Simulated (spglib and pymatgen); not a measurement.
Cs2TlAsF6 in Fm-3m

```cif
data_As4Cs8F24Tl4
_chemical_formula_sum 'Cs8 Tl4 As4 F24'
_space_group_name_H-M_alt 'Fm-3m'
_space_group_IT_number 225
_space_group_name_Hall '-F 4 2 3'
_cell_length_a 9.58087
_cell_length_b 9.58087
_cell_length_c 9.58087
_cell_angle_alpha 90.000
_cell_angle_beta 90.000
_cell_angle_gamma 90.000
loop_
_atom_site_label
_atom_site_type_symbol
_atom_site_symmetry_multiplicity
_atom_site_Wyckoff_symbol
_atom_site_fract_x
_atom_site_fract_y
_atom_site_fract_z
_atom_site_occupancy
Cs1 Cs 8 c 0.25000 0.25000 0.25000 1
Tl1 Tl 4 b 0.50000 0.50000 0.50000 1
As1 As 4 a 0.00000 0.00000 0.00000 1
F1 F 24 e 0.00000 0.00000 0.21704 1
```

Q: How many optical modes are there at Γ, of which symmetry, and which show in IR and Raman spectra?

A: Point group m-3m, 10 atoms in the primitive cell, 30 modes. Γ = A1g + Eg + T1g + 2T2g + 5T1u + T2u. Acoustic: T1u. IR active: 4T1u. Raman active: A1g + Eg + 2T2g. Silent: T1g + T2u. (Labels as in phonopy's character tables, standard setting.)

Q: State what symmetry allows for the dielectric, piezoelectric and elastic tensors.

A: 
- Point group: m-3m
- Centre of inversion: yes
- Chiral (Sohncke) group: no
- Spontaneous polarisation: forbidden
- Dielectric tensor: 1 independent; non-zero ε11, ε22, ε33
- Piezoelectric tensor: all zero
- Elastic tensor: 3 independent; non-zero C11, C12, C13, C22, C23, C33, C44, C55, C66

(Cartesian frame: a along x, b in the xy plane; Voigt indices.)

The structure is the DFT-relaxed one (GGA, GGA+U or r2SCAN) of Materials Project entry mp-1112503. Worked out with spglib and pymatgen to 0.01 Å.
